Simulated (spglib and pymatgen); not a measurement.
# Lu2Ga8Co in P4/mmm

Space group P4/mmm (No. 123); a = 4.1457 Å, b = 4.1457 Å, c = 10.8722 Å, α = 90.00°, β = 90.00°, γ = 90.00°

```tsv
atom	site	symmetry	x	y	z
Lu	2g	4mm	0.0000	0.0000	0.3063
Ga	4i	2mm.	0.0000	0.5000	0.1173
Ga	2e	mmm.	0.0000	0.5000	0.5000
Ga	2h	4mm	0.5000	0.5000	0.3052
Co	1a	4/mmm	0.0000	0.0000	0.0000
```

Problem. Do the factor-group analysis of the Γ-point phonons.

Solution. Point group 4/mmm, 11 atoms in the primitive cell, 33 modes. Γ = 3A1g + B1g + 4Eg + 5A2u + 2B2u + 7Eu. Acoustic: A2u + Eu. IR active: 4A2u + 6Eu. Raman active: 3A1g + B1g + 4Eg. Silent: 2B2u. (Labels as in phonopy's character tables, standard setting.)

Problem. State what symmetry allows for the dielectric, piezoelectric and elastic tensors.

Solution. 
| Property | Result |
|---|---|
| Point group | 4/mmm |
| Centre of inversion | yes |
| Chiral (Sohncke) group | no |
| Spontaneous polarisation | forbidden |
| Dielectric tensor | 2 independent; non-zero ε11, ε22, ε33 |
| Piezoelectric tensor | all zero |
| Elastic tensor | 6 independent; non-zero C11, C12, C13, C22, C23, C33, C44, C55, C66 |

(Cartesian frame: a along x, b in the xy plane; Voigt indices.)

Structure: Materials Project mp-1103541, relaxed with DFT. Worked out with spglib and pymatgen to 0.01 Å.
